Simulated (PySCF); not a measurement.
Gas-phase reaction: 2 GaH₃ + 3 C₂H₄ ⇌ 2 Ga(CH₃)₃

Method: PySCF energies plus ideal-gas RRHO corrections (1 bar). † marks an energy on the PBE0/def2-TZVP geometry and frequencies; other levels use their own. 6-31G* has spherical d functions here. All species are closed-shell singlets. B3LYP is the form with VWN-RPA correlation. Ga: all electrons, no relativistic terms. Methyl groups turn as free rotors in Ga(CH₃)₃. GaH₃: computed as isolated molecules; such fragments, hydroxides, amides, oligomers or adducts are transient or little studied in the gas. The harmonic model lacks anharmonicity and excited electronic states, which grow with temperature; levels with a mode under 35 cm⁻¹ are left out.

ΔH° and ΔS° at 298 K: B3LYP/6-31G* -441 kJ, -382 J/K; B3LYP/def2-TZVP† -415 kJ, -381 J/K; HF/def2-TZVP† -351 kJ, -381 J/K; M06-2X/def2-TZVP† -512 kJ, -381 J/K.

### Question
With the heat capacities included, give log10 K (1 bar) at 500, 800, 1400, 2000, 2500 K from B3LYP/6-31G*, B3LYP/def2-TZVP†, HF/def2-TZVP†, M06-2X/def2-TZVP†.

### Answer
| T (K) | B3LYP/6-31G* | B3LYP/def2-TZVP† | HF/def2-TZVP† | M06-2X/def2-TZVP† |
|---|---|---|---|---|
| 500 | 26.2 | 23.5 | 16.8 | 33.7 |
| 800 | 9.0 | 7.4 | 3.2 | 13.7 |
| 1400 | -3.2 | -4.0 | -6.4 | -0.4 |
| 2000 | -8.0 | -8.5 | -10.1 | -5.9 |
| 2500 | -10.2 | -10.5 | -11.8 | -8.5 |
